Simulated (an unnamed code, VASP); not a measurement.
# KSrCeNbO6 in two plane-wave programs, part 2 of 2

Aim: how closely do two programs agree when they are given the same cell, functional and k mesh? The cell is taken from a series of runs on this material, whose earlier steps may have relaxed, scaled, displaced or heated it; both programs get it as it stands.

VASP 6.6.1 and the unnamed code.

So far: The starting structure; the unnamed code: G0W0 gap, PBE, DFT+U.

In doubt: one-shot GW on d or f shells is unsure (step 2), so the values of those runs are not to be relied on.

## 3. VASP: G0W0 gap, PBE, DFT+U

Level of this step: G0W0 on PBE+U, no spin polarisation; plane waves and PAW (K_sv_GW, Sr_sv_GW, Ce_GW, Nb_sv_GW, O_GW) (VASP).

The same cell, functional and mesh now go to VASP, with its own data sets.

Lines of VASP's logs that name or quote its potential files are left out.

The run reads the wave functions of an earlier VASP run, which isn't shown here.

File INCAR:

```
SYSTEM = KSrCeNbO6
PREC = Accurate
ENCUT = 440
ISMEAR = 0
SIGMA = 0.01
LREAL = .FALSE.
GGA = PE
NBANDS = 681
LASPH = .TRUE.
LMAXMIX = 6
ALGO = EVGW0
NELMGW = 1
ENCUTGW = 150
NOMEGA = 64
PRECFOCK = Fast
NBANDSGW = 48
LWAVE = .FALSE.
LCHARG = .FALSE.
```

File POSCAR:

```
KSrCeNbO6
1.0
    0.0000000000      4.2531303500      4.2531303500
    4.2531303500      0.0000000000      4.2531303500
    4.2531303500      4.2531303500      0.0000000000
K Sr Ce Nb O
1 1 1 1 6
Direct
    0.7500000000      0.7500000000      0.7500000000
    0.2500000000      0.2500000000      0.2500000000
    0.0000000000      0.0000000000      0.0000000000
    0.5000000000      0.5000000000      0.5000000000
    0.7371910600      0.2628089400      0.2628089400
    0.2628089400      0.7371910600      0.7371910600
    0.7371910600      0.7371910600      0.2628089400
    0.2628089400      0.2628089400      0.7371910600
    0.2628089400      0.7371910600      0.2628089400
    0.7371910600      0.2628089400      0.7371910600
```

File KPOINTS:

```
Automatic mesh
0
Gamma
2 2 2
0 0 0
```

Potentials, in the order of the species: K_sv_GW, Sr_sv_GW, Ce_GW, Nb_sv_GW and O_GW (PBE family, release 64).

Command:

```console
export OMP_NUM_THREADS=3
mpirun -np 1 vasp_std
```

Numbers of over 12 decimals in the logs are rounded to 6 here.

The program printed:

```text
[banner, memory and clock lines left out]
running    1 mpi-ranks, on    1 nodes
 distrk:  each k-point on    1 cores,    1 groups
 distr:  one band on    1 cores,    1 groups
 Offloading initialized ...    1 GPUs detected
 POSCAR found type information on POSCAR K SrCeNbO
 POSCAR found :  5 types and      10 ions
|                                                                             |
|           W    W    AA    RRRRR   N    N  II  N    N   GGGG   !!!           |
|           W    W   A  A   R    R  NN   N  II  NN   N  G    G  !!!           |
|           W    W  A    A  R    R  N N  N  II  N N  N  G       !!!           |
|           W WW W  AAAAAA  RRRRR   N  N N  II  N  N N  G  GGG   !            |
|           WW  WW  A    A  R   R   N   NN  II  N   NN  G    G                |
|           W    W  A    A  R    R  N    N  II  N    N   GGGG   !!!           |
|                                                                             |
|     The default for ENCUTGWSOFT is different in this version of VASP.       |
|     please manually set ENCUTGWSOFT =150 in the INCAR file.                 |
|                                                                             |

 LDA part: xc-table for (Slater+PW92), standard interpolation
 found WAVECAR, reading the header
 POSCAR, INCAR and KPOINTS ok, starting setup
 FFT: planning ... GRIDC
 FFT: planning ... GRID_SOFT
 FFT: planning ... GRID
 reading WAVECAR
 the WAVECAR file was read successfully
 initial charge from wavefunction

 The Fermi energy was updated, please check that it is located mid-gap
 values below the HOMO (VB) or above the LUMO (CB) will cause erroneous energies
 E-fermi :   5.0945

 calculate exact exchange contribution
 the WAVEDER file was read successfully
energies w=
    0.000    0.000    1.172    0.000    2.341    0.000    3.505    0.000
    4.662    0.000    5.809    0.000    6.944    0.000    8.066    0.000
    9.175    0.000   10.269    0.000   11.348    0.000   12.412    0.000
   13.462    0.000   14.498    0.000   15.520    0.000   16.531    0.000
   17.531    0.000   18.522    0.000   19.505    0.000   20.483    0.000
   21.456    0.000   22.428    0.000   23.400    0.000   24.374    0.000
   25.352    0.000   26.338    0.000   27.333    0.000   28.341    0.000
   29.365    0.000   30.407    0.000   31.471    0.000   32.562    0.000
   33.682    0.000   34.837    0.000   36.032    0.000   37.272    0.000
   38.565    0.000   39.916    0.000   41.334    0.000   42.829    0.000
   44.411    0.000   46.094    0.000   47.891    0.000   49.819    0.000
   51.899    0.000   54.156    0.000   56.618    0.000   59.321    0.000
   62.308    0.000   65.633    0.000   69.363    0.000   73.585    0.000
   78.410    0.000   83.980    0.000   90.492    0.000   98.210    0.000
  107.507    0.000  118.921    0.000  133.267    0.000  151.825    0.000
  176.746    0.000  211.927    0.000  265.250    0.000  355.414    0.000
 responsefunction array rank=     645
 LDA part: xc-table for (Slater+PW92), standard interpolation

 allocating  64 responsefunctions rank=   645
 shmem allocating  64 responsefunctions rank=   645
 response function shared by NCSHMEM nodes    1
 Doing            64  frequencies on each core in blocks of            64
NQ=   1    0.0000    0.0000    0.0000,
|.........|.........|.........|.........|.........|.........|.........|.........
 performed        606000 updates of chi_q(r,r)
 total number of BLAS operations       2018.11 Gflops
NQ=   2    0.5000    0.0000    0.0000,
|.........|.........|.........|.........|.........|.........|.........|.........
 performed       1539000 updates of chi_q(r,r)
 total number of BLAS operations       4962.58 Gflops
NQ=   3    0.5000    0.5000    0.0000,
|.........|.........|.........|.........|.........|.........|.........|.........
 performed       2406000 updates of chi_q(r,r)
 total number of BLAS operations       7770.98 Gflops
 resolving degeneracies of screened two electron integrals

 calculate QP shifts <psi_nk| G(iteration)W_0 |psi_nk>: iteration 1
 entering main loop
```

OUTCAR, selected parts (step 3):

```text
ion  position               nearest neighbor table
   1  0.750  0.750  0.750-
   2  0.250  0.250  0.250-
   3  0.000  0.000  0.000-   5 2.24   6 2.24   7 2.24   8 2.24   9 2.24  10 2.24
   4  0.500  0.500  0.500-   5 2.02   6 2.02   7 2.02   8 2.02   9 2.02  10 2.02
   5  0.737  0.263  0.263-   4 2.02   3 2.24
   6  0.263  0.737  0.737-   4 2.02   3 2.24
   7  0.737  0.737  0.263-   4 2.02   3 2.24
   8  0.263  0.263  0.737-   4 2.02   3 2.24
   9  0.263  0.737  0.263-   4 2.02   3 2.24
  10  0.737  0.263  0.737-   4 2.02   3 2.24

  LATTYP: Found a face centered cubic cell.
 ALAT       =     8.5062607000

 Subroutine GETGRP returns: Found 24 space group operations
 (whereof 24 operations were pure point group operations)

The static configuration has the point symmetry T_d .

 Found      3 irreducible k-points:

   k-points           NKPTS =      3   k-points in BZ     NKDIM =      8   number of bands    NBANDS=    681

   dimension x,y,z NGX =    42 NGY =   42 NGZ =   42
   dimension x,y,z NGXF=    84 NGYF=   84 NGZF=   84

   ENCUT  =  440.0 eV  32.34 Ry    5.69 a.u.  10.29 10.29 10.29*2*pi/ulx,y,z

   NELECT =      80.0000    total number of electrons

  energy-cutoff  :      440.00
  volume of cell :      153.87
      direct lattice vectors                 reciprocal lattice vectors
     0.000000000  4.253130350  4.253130350    -0.117560469  0.117560469  0.117560469
     4.253130350  0.000000000  4.253130350     0.117560469 -0.117560469  0.117560469
     4.253130350  4.253130350  0.000000000     0.117560469  0.117560469 -0.117560469

 k-points in reciprocal lattice and weights: Automatic mesh
   0.00000000  0.00000000  0.00000000       0.125
   0.50000000  0.00000000  0.00000000       0.500
   0.50000000  0.50000000  0.00000000       0.375

 E-fermi :   5.0945

 QP shifts <psi_nk| G(iteration)W_0 |psi_nk>: iteration 1
 for sc-GW calculations column KS-energies equals QP-energies in previous step
 and V_xc(KS)=  KS-energies - (<T + V_ion + V_H > + <T+V_H+V_ion>^1  + <V_x>^1)
 k-point   1 :       0.0000    0.0000    0.0000
  band No.  KS-energies  QP-energies   sigma(KS)   V_xc(KS)     V^pw_x(r,r')   Z            occupation Imag(sigma)
    ...
     37       3.1518       2.7309     -20.0515     -19.4651     -23.8657       0.7179       2.0000       0.2564
     38       3.7369       3.2551     -20.1164     -19.4404     -24.5616       0.7127       2.0000       0.2864
     39       3.7369       3.2551     -20.1164     -19.4404     -24.5616       0.7127       2.0000       0.2864
     40       3.7369       3.2551     -20.1164     -19.4404     -24.5616       0.7127       2.0000       0.2864
     41       6.4520       7.2344     -13.4970     -14.5157      -8.7297       0.7680       0.0000      -0.2232
     42       6.4520       7.2344     -13.4970     -14.5157      -8.7297       0.7680       0.0000      -0.2232
     43       6.4520       7.2344     -13.4970     -14.5157      -8.7297       0.7680       0.0000      -0.2232
     44       6.8211       7.9141     -12.4495     -14.2685      -2.2393       0.6009       0.0000      -0.7065
    ...

 k-point   2 :       0.5000    0.0000    0.0000
  band No.  KS-energies  QP-energies   sigma(KS)   V_xc(KS)     V^pw_x(r,r')   Z            occupation Imag(sigma)
    ...
     37       3.0667       2.5266     -19.4157     -18.6561     -23.7288       0.7110       2.0000       0.2997
     38       3.1841       2.6367     -19.1261     -18.3558     -23.3972       0.7105       2.0000       0.3005
     39       3.1841       2.6367     -19.1261     -18.3558     -23.3972       0.7105       2.0000       0.3005
     40       3.3302       2.7950     -19.4562     -18.7017     -23.8253       0.7093       2.0000       0.3013
     41       6.5736       7.7654     -13.0338     -14.9263      -4.4870       0.6297       0.0000      -0.5465
     42       6.5736       7.7654     -13.0338     -14.9263      -4.4870       0.6297       0.0000      -0.5465
     43       6.6291       7.8814     -13.2494     -15.2419      -4.9773       0.6285       0.0000      -0.5376
     44       6.8330       7.9027     -12.4935     -14.3271      -2.2356       0.5834       0.0000      -0.7121
    ...

 k-point   3 :       0.5000    0.5000    0.0000
  band No.  KS-energies  QP-energies   sigma(KS)   V_xc(KS)     V^pw_x(r,r')   Z            occupation Imag(sigma)
    ...
     37       3.2646       2.8148     -20.1174     -19.4952     -24.0671       0.7230       2.0000       0.2579
     38       3.2646       2.8148     -20.1174     -19.4952     -24.0671       0.7230       2.0000       0.2579
     39       3.2718       2.8048     -20.1101     -19.4685     -24.1081       0.7278       2.0000       0.2579
     40       3.6974       3.2128     -20.0140     -19.3337     -24.4366       0.7124       2.0000       0.2871
     41       6.5553       7.3634     -13.8106     -14.8671      -8.8696       0.7649       0.0000      -0.2325
     42       6.8372       7.8860     -12.5060     -14.3437      -2.2285       0.5707       0.0000      -0.7146
     43       6.9171       8.0984     -12.8142     -14.8306      -2.8468       0.5859       0.0000      -0.7084
     44       6.9171       8.0984     -12.8142     -14.8306      -2.8468       0.5859       0.0000      -0.7084
    ...
```

This run has no spin polarisation, so a moment on Ce, if there is one, isn't seen.

## 4. Side by side

Known differences besides the potentials themselves: U acts on the PAW sphere in VASP and on atomic orbitals in the unnamed code, so only states and trends compare; fixed occupations in the unnamed code, narrow Gaussian smearing in VASP; the cutoff is 420 eV in the unnamed code and 440 eV in VASP; the unnamed code integrates over frequency by contour deformation, VASP on a grid of NOMEGA points; the unnamed code's G0W0 levels solve the quasiparticle equation, VASP's are linearised. Total energies have different zeros and are not compared.

Compared:

| quantity | unnamed code | VASP | difference |
| --- | --- | --- | --- |
| G0W0 gap on the mesh (eV) | 3.91 | 3.98 | -0.07 |
| Kohn-Sham gap under it (eV) | 2.64 | 2.72 | -0.07 |

## 5. Results

- difference in G0W0 gap on the mesh (G0W0 gap, PBE, DFT+U): -0.067 eV

In words: The difference in G0W0 gap on the mesh is -0.067 eV (G0W0 gap, PBE, DFT+U). How closely two codes agree says nothing of how well the functional describes the real material.

[Lines on the potential files, build, host, timing and source positions are cut from VASP's logs without a mark.]

[Logs are printed without paths, hosts, clocks, repeated set-up lines and the standing remarks that a program may print on its own settings, such as how far it seeks lower states.]

[Hosts, paths, dates, database ids (printed as entryN), source tags and the programs' standing remarks are cut or masked in the printed files.]

[VASP runs that did not converge can be left out without a line of their own.]
